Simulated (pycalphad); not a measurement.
**Effect of Sn content in Al-Zn-Sn**

CALPHAD calculation (pycalphad, COST 507 light-alloy database (1999)), 1 atm. The database dates from 1999; later assessments differ in places, in temperatures and in the compounds included. Amounts are mole fractions of atoms.

One of these alloys has its liquidus at 615 °C, its solidus at 228 °C, and holds FCC_A1 0.90, LIQUID 0.10 at 307 °C. Which?
(A) Al-0.3043Zn-51.78Sn (wt.%)
(B) Al-0.4151Zn-23.54Sn (wt.%)
(C) Al-0.3512Zn-39.84Sn (wt.%)
(D) Al-0.3805Zn-32.37Sn (wt.%)

D, Al-0.3805Zn-32.37Sn (wt.%). The others: Al-0.4151Zn-23.54Sn (wt.%), liquidus 626, solidus 228; Al-0.3512Zn-39.84Sn (wt.%), liquidus 607, solidus 228; Al-0.3043Zn-51.78Sn (wt.%), liquidus 597, solidus 227

FCC_A1 is fcc.
